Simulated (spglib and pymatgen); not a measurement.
Space group Pnma (No. 62); a = 12.2977 Å, b = 9.0495 Å, c = 8.0256 Å, α = 90.00°, β = 90.00°, γ = 90.00°

```json
[
 {"atom": "Ho", "site": "4c", "symmetry": ".m.", "x": "0.2128", "y": "0.2500", "z": "0.8339"},
 {"atom": "Ho", "site": "4c", "symmetry": ".m.", "x": "0.0002", "y": "0.2500", "z": "0.5409"},
 {"atom": "Ho", "site": "4c", "symmetry": ".m.", "x": "0.3028", "y": "0.2500", "z": "0.3694"},
 {"atom": "Ho", "site": "8d", "symmetry": "1", "x": "0.0669", "y": "0.0507", "z": "0.1787"},
 {"atom": "Bi", "site": "8d", "symmetry": "1", "x": "0.3267", "y": "0.0083", "z": "0.0679"},
 {"atom": "Pd", "site": "4c", "symmetry": ".m.", "x": "0.0141", "y": "0.7500", "z": "0.0876"}
]
```

Q: List the spots of the zero-order Laue zone for the beam along [011].

A: one of each Friedel pair, out to 0.52 1/Å (kinematic intensities, thin crystal, no double diffraction; above 0.5 % of the strongest):

```json
[
 {"hkl": "400", "g (1/Å)": "0.325", "d (Å)": "3.074", "I (%)": "18"},
 {"hkl": "1 2 -2", "g (1/Å)": "0.343", "d (Å)": "2.917", "I (%)": "100"},
 {"hkl": "1 -2 2", "g (1/Å)": "0.343", "d (Å)": "2.917", "I (%)": "100"},
 {"hkl": "4 1 -1", "g (1/Å)": "0.365", "d (Å)": "2.737", "I (%)": "7.1"},
 {"hkl": "4 -1 1", "g (1/Å)": "0.365", "d (Å)": "2.737", "I (%)": "7.1"},
 {"hkl": "2 2 -2", "g (1/Å)": "0.371", "d (Å)": "2.698", "I (%)": "66"},
 {"hkl": "2 -2 2", "g (1/Å)": "0.371", "d (Å)": "2.698", "I (%)": "66"},
 {"hkl": "3 2 -2", "g (1/Å)": "0.413", "d (Å)": "2.422", "I (%)": "0.9"},
 {"hkl": "3 -2 2", "g (1/Å)": "0.413", "d (Å)": "2.422", "I (%)": "0.9"},
 {"hkl": "4 2 -2", "g (1/Å)": "0.466", "d (Å)": "2.148", "I (%)": "7.7"},
 {"hkl": "4 -2 2", "g (1/Å)": "0.466", "d (Å)": "2.148", "I (%)": "7.7"},
 {"hkl": "600", "g (1/Å)": "0.488", "d (Å)": "2.050", "I (%)": "26"},
 {"hkl": "0 3 -3", "g (1/Å)": "0.500", "d (Å)": "2.001", "I (%)": "2.9"},
 {"hkl": "6 1 -1", "g (1/Å)": "0.516", "d (Å)": "1.940", "I (%)": "1.3"},
 {"hkl": "6 -1 1", "g (1/Å)": "0.516", "d (Å)": "1.940", "I (%)": "1.3"}
]
```

Coordinates from mp-1196727 of the Materials Project (computed, not measured). By spglib and pymatgen, symprec 0.01 Å.
